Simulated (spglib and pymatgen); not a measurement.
## VAsRh in Pnma

Space group Pnma (No. 62); a = 6.119 Å, b = 3.906 Å, c = 7.309 Å, α = 90.00°, β = 90.00°, γ = 90.00°

```json
[
 {"atom": "V", "site": "4c", "symmetry": ".m.", "x": "0.0319", "y": "0.7500", "z": "0.1825"},
 {"atom": "As", "site": "4c", "symmetry": ".m.", "x": "0.2539", "y": "0.2500", "z": "0.3808"},
 {"atom": "Rh", "site": "4c", "symmetry": ".m.", "x": "0.3492", "y": "0.2500", "z": "0.0621"}
]
```

### Question
How many optical modes are there at Γ, of which symmetry, and which show in IR and Raman spectra?

### Answer
Point group mmm, 12 atoms in the primitive cell, 36 modes. Γ = 6Ag + 3B1g + 6B2g + 3B3g + 3Au + 6B1u + 3B2u + 6B3u. Acoustic: B1u + B2u + B3u. IR active: 5B1u + 2B2u + 5B3u. Raman active: 6Ag + 3B1g + 6B2g + 3B3g. Silent: 3Au. (Labels as in phonopy's character tables, standard setting.)

Structure: Materials Project mp-20395, relaxed with DFT. Worked out with spglib and pymatgen to 0.01 Å.
